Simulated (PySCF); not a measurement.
Gas-phase reaction: 2 InH3 + Cl2 → 2 InCl + 6 H

Method: PySCF energies (xtb for GFN2) plus ideal-gas RRHO corrections (1 bar). † marks an energy on the PBE0/def2-TZVP geometry and frequencies; other levels use their own. MP2 and CCSD(T) freeze the core. Open shells (unrestricted): H (multiplicity 2); the rest are closed-shell singlets. GFN2 has no spin-polarisation term. B3LYP is the form with VWN-RPA correlation. In: scalar-relativistic def2 core potential, no spin-orbit coupling. InH3: computed as isolated molecules; such fragments, hydroxides, amides, oligomers or adducts are transient or little studied in the gas. MP2 isn't extrapolated to the basis-set limit. CCSD(T) isn't extrapolated to the basis-set limit.

MP2/def2-TZVPP† gives ΔH°(298 K) = 643 kJ.

### Question
What do CCSD(T)/def2-TZVPP†, GFN2-xTB, B3LYP/def2-TZVP† give?

### Answer
CCSD(T)/def2-TZVPP†: 752 kJ; GFN2-xTB: 904 kJ; B3LYP/def2-TZVP†: 734 kJ. For scale, ΔH°(298 K) is 643 kJ at this level, 773 kJ at ωB97M-V/def2-TZVP†, and runs from 430 to 904 kJ over the 18 levels computed.
